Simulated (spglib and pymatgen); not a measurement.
Film: DyTiGe, P4/nmm, origin choice 1 (No. 129), a = b = 4.0324 Å, c = 7.7223 Å, α = β = γ = 90.00°.

Substrate: Pt, Fm-3m (No. 225), a = b = c = 3.9432 Å, α = β = γ = 90.00°; face (001).

### Question
Find a small coincidence cell for low-index faces of DyTiGe on Pt (001), and its misfit.

### Answer
Several could match; the one computed here: lattice matching after Zur and McGill, cells up to 250 Å², about 3 % in length and 1 % in angle, strain as put on the film; geometry alone, chemistry at the interface ignored.

```
film face  film meshes  substrate meshes  area (Å²)  side 1 (Å)  side 2 (Å)  angle (°)  strain 1 (%)  strain 2 (%)
---------  -----------  ----------------  ---------  ----------  ----------  ---------  ------------  ------------
(001)                1                 2       15.5        3.94        3.94       90.0          -2.2          -2.2
(100)                1                 4       31.1        3.94        7.89       90.0          -2.2          +2.1
(110)                4                22      171.0        5.58       30.67       90.0          -2.2          -0.7
(101)                4                18      139.9        3.94       35.49       90.0          -2.2          +1.8
```

Pt: Structure: Materials Project mp-126, relaxed with DFT.

Coordinates from mp-20626 of the Materials Project (computed, not measured). Analysis: spglib and pymatgen, 0.01 Å.
